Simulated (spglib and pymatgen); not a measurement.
# Cr(AgO2)2: a form to analyse

```cif
data_Ag8Cr4O16
_chemical_formula_sum 'Cr4 Ag8 O16'
_space_group_name_H-M_alt 'Pnma'
_space_group_IT_number 62
_space_group_name_Hall '-P 2ac 2n'
_cell_length_a 10.24828
_cell_length_b 7.03021
_cell_length_c 5.69395
_cell_angle_alpha 90.000
_cell_angle_beta 90.000
_cell_angle_gamma 90.000
loop_
_atom_site_label
_atom_site_type_symbol
_atom_site_symmetry_multiplicity
_atom_site_Wyckoff_symbol
_atom_site_fract_x
_atom_site_fract_y
_atom_site_fract_z
_atom_site_occupancy
Cr1 Cr 4 c 0.18248 0.75000 0.45944 1
Ag1 Ag 4 a 0.00000 0.00000 0.00000 1
Ag2 Ag 4 c 0.14439 0.25000 0.48040 1
O1 O 4 c 0.15462 0.25000 0.89869 1
O2 O 4 c 0.34486 0.25000 0.24848 1
O3 O 8 d 0.11390 0.55525 0.33945 1
```

### Question
Treat the ions as point charges Cr +6, Ag +1, O -2: what are the Madelung potentials and the lattice sum per formula unit?

### Answer
Ewald energy -307.69 eV per Cr(AgO2)2 (-29687 kJ/mol). Potentials: Cr (4c) -60.79 V, Ag (4a) -15.01 V, Ag (4c) -12.13 V, O (4c at 0.155, 0.250, 0.899) 27.68 V, O (4c at 0.345, 0.250, 0.248) 27.89 V, O (8d) 28.08 V (zero of potential: the cell average). This is the point-charge term alone, without repulsion, polarisation or covalency.

Coordinates from mp-542882 of the Materials Project (computed, not measured). By spglib and pymatgen, symprec 0.01 Å.
